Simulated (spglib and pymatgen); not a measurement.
# SnSO₄ in P2₁/c

Space group P2₁/c (No. 14); a = 5.288 Å, b = 9.002 Å, c = 8.969 Å, α = γ = 90.00°, β = 125.62°

```json
[
 {"atom": "Sn", "site": "4e", "symmetry": "1", "x": "0.5311", "y": "0.2953", "z": "0.2672"},
 {"atom": "S", "site": "4e", "symmetry": "1", "x": "0.0750", "y": "0.0839", "z": "0.3172"},
 {"atom": "O", "site": "4e", "symmetry": "1", "x": "0.2165", "y": "0.1979", "z": "0.4657"},
 {"atom": "O", "site": "4e", "symmetry": "1", "x": "0.1896", "y": "0.1133", "z": "0.2030"},
 {"atom": "O", "site": "4e", "symmetry": "1", "x": "0.7324", "y": "0.1087", "z": "0.2029"},
 {"atom": "O", "site": "4e", "symmetry": "1", "x": "0.8523", "y": "0.4328", "z": "0.1142"}
]
```

**Question.** List all atoms of the conventional cell.

**Answer.** 24 atoms, in fractional coordinates:

```json
[
 {"atom": "Sn", "x": "0.4689", "y": "0.7047", "z": "0.7328"},
 {"atom": "Sn", "x": "0.4689", "y": "0.7953", "z": "0.2328"},
 {"atom": "Sn", "x": "0.5311", "y": "0.2047", "z": "0.7672"},
 {"atom": "Sn", "x": "0.5311", "y": "0.2953", "z": "0.2672"},
 {"atom": "S", "x": "0.0750", "y": "0.0839", "z": "0.3172"},
 {"atom": "S", "x": "0.0750", "y": "0.4161", "z": "0.8172"},
 {"atom": "S", "x": "0.9250", "y": "0.5839", "z": "0.1828"},
 {"atom": "S", "x": "0.9250", "y": "0.9161", "z": "0.6828"},
 {"atom": "O", "x": "0.2165", "y": "0.1979", "z": "0.4657"},
 {"atom": "O", "x": "0.2165", "y": "0.3021", "z": "0.9657"},
 {"atom": "O", "x": "0.7835", "y": "0.6979", "z": "0.0343"},
 {"atom": "O", "x": "0.7835", "y": "0.8021", "z": "0.5343"},
 {"atom": "O", "x": "0.1896", "y": "0.1133", "z": "0.2030"},
 {"atom": "O", "x": "0.1896", "y": "0.3867", "z": "0.7030"},
 {"atom": "O", "x": "0.8104", "y": "0.6133", "z": "0.2970"},
 {"atom": "O", "x": "0.8104", "y": "0.8867", "z": "0.7970"},
 {"atom": "O", "x": "0.2676", "y": "0.6087", "z": "0.2971"},
 {"atom": "O", "x": "0.2676", "y": "0.8913", "z": "0.7971"},
 {"atom": "O", "x": "0.7324", "y": "0.1087", "z": "0.2029"},
 {"atom": "O", "x": "0.7324", "y": "0.3913", "z": "0.7029"},
 {"atom": "O", "x": "0.1477", "y": "0.5672", "z": "0.8858"},
 {"atom": "O", "x": "0.1477", "y": "0.9328", "z": "0.3858"},
 {"atom": "O", "x": "0.8523", "y": "0.0672", "z": "0.6142"},
 {"atom": "O", "x": "0.8523", "y": "0.4328", "z": "0.1142"}
]
```

Structure: Materials Project mp-645709, relaxed with DFT. (spglib and pymatgen; tolerance 0.01 Å.)
